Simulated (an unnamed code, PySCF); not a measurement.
Bond stretch in FBe (cation, charge +1), lowest singlet found (which spin is the ground state isn't settled by this scan).

Methods: UHF/cc-pVDZ (unnamed code); RHF/cc-pVDZ (unnamed code); UKS-CAM-B3LYP = unnamed code with unrestricted CAM-B3LYP/cc-pVDZ; RKS-CAM-B3LYP = restricted CAM-B3LYP/cc-pVDZ (unnamed code); UKS-B3LYP = unnamed code with unrestricted B3LYP/cc-pVDZ; RKS-B3LYP = restricted B3LYP/cc-pVDZ run with the unnamed code; UKS-PBE = unrestricted PBE/cc-pVDZ run with the unnamed code; RKS-PBE = unnamed code with restricted PBE/cc-pVDZ; UKS-B3LYP/6-31G* = unrestricted B3LYP/6-31G*, spherical d (PySCF); RKS-B3LYP/6-31G* = restricted B3LYP/6-31G*, spherical d (PySCF).

Scanned distances (Å): 1.11, 1.20, 1.27, 1.32, 1.39, 1.44, 1.49, 1.53, 1.59, 1.66, 1.74, 1.83, 1.92, 2.07, 2.22, 2.44, 2.69.

**Question.** Where does the unrestricted solution first break spin symmetry (<S²> of 0.01 or more)?

**Answer.** UHF: between 1.83 and 1.92 Å; UKS-CAM-B3LYP: between 2.07 and 2.22 Å; UKS-B3LYP: between 2.07 and 2.22 Å; UKS-PBE: between 2.07 and 2.22 Å; UKS-B3LYP/6-31G*: between 2.07 and 2.22 Å.

```csv
R / Å,<S²> UHF,E(RHF) − E(UHF) / kcal/mol,<S²> UKS-CAM-B3LYP,E(RKS-CAM-B3LYP) − E(UKS-CAM-B3LYP) / kcal/mol,<S²> UKS-B3LYP,E(RKS-B3LYP) − E(UKS-B3LYP) / kcal/mol,<S²> UKS-PBE,E(RKS-PBE) − E(UKS-PBE) / kcal/mol,<S²> UKS-B3LYP/6-31G*,E(RKS-B3LYP/6-31G*) − E(UKS-B3LYP/6-31G*) / kcal/mol
1.11,0.00,0.0,0.00,0.0,0.00,0.0,0.00,0.0,0.00,0.0
1.20,0.00,0.0,0.00,0.0,0.00,0.0,0.00,0.0,0.00,0.0
1.27,0.00,0.0,0.00,0.0,0.00,0.0,0.00,0.0,0.00,0.0
1.32,0.00,0.0,0.00,0.0,0.00,0.0,0.00,0.0,0.00,0.0
1.39,0.00,0.0,0.00,0.0,0.00,0.0,0.00,0.0,0.00,0.0
1.44,0.00,0.0,0.00,0.0,0.00,0.0,0.00,0.0,0.00,0.0
1.49,0.00,0.0,0.00,0.0,0.00,0.0,0.00,0.0,0.00,0.0
1.53,0.00,0.0,0.00,0.0,0.00,0.0,0.00,0.0,0.00,0.0
1.59,0.00,0.0,0.00,0.0,0.00,0.0,0.00,0.0,0.00,0.0
1.66,0.00,0.0,0.00,0.0,0.00,0.0,0.00,0.0,0.00,0.0
1.74,0.00,0.0,0.00,0.0,0.00,0.0,0.00,0.0,0.00,0.0
1.83,0.00,0.0,0.00,0.0,0.00,0.0,0.00,0.0,0.00,0.0
1.92,0.45,1.8,0.00,0.0,0.00,0.0,0.00,0.0,0.00,0.0
2.07,1.00,19.9,0.00,0.0,0.00,0.0,0.00,0.0,0.00,0.0
2.22,1.00,40.9,0.36,2.2,0.30,1.5,0.23,0.6,0.35,1.7
2.44,1.00,67.3,0.72,11.9,0.68,8.8,0.54,4.3,0.71,9.4
2.69,1.00,91.6,1.00,27.6,0.92,20.0,0.77,10.4,0.94,20.8
```
